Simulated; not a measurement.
Reaction (SMILES): COB([O])O -> [CH2]OB(O)O
Geometries: B3LYP-D3(BJ)/def2-TZVP minima from the program, one conformer each, not searched for the lowest.

Property: isomerisation energy (electronic energy difference), in kcal/mol. Correlated levels leave the core frozen unless marked. UHF or UKS for open shells. Spin-orbit coupling is left out. No relativistic terms. Basis-set limits of correlation are two-point, X^-3; Hartree-Fock from the larger set.

| level | program | isomerisation energy (kcal/mol) |
|---|---|---|
| HF/6-31G* | unnamed code | 2.9 |
| B3LYP-D3(BJ)/def2-TZVPD | unnamed code + dftd3 | -14.9 |
| PBE0/def2-TZVP | unnamed code | -15.3 |
| PBE0/def2-TZVPD | unnamed code | -15.9 |
| RPA@PBE/cc-pVQZ | unnamed code | -13.9 |
| MP2/cc-pVQZ | unnamed code | -21.5 |
| SCS-MP2/6-31G* | unnamed code | -8.9 |
| CCSD/STO-3G | unnamed code | 17.7 |
| CCSD/CBS(cc-pVTZ,cc-pVQZ) | unnamed code | -16.0 |
| CCSD(T)/CBS(cc-pVTZ,cc-pVQZ) | unnamed code | -17.1 |
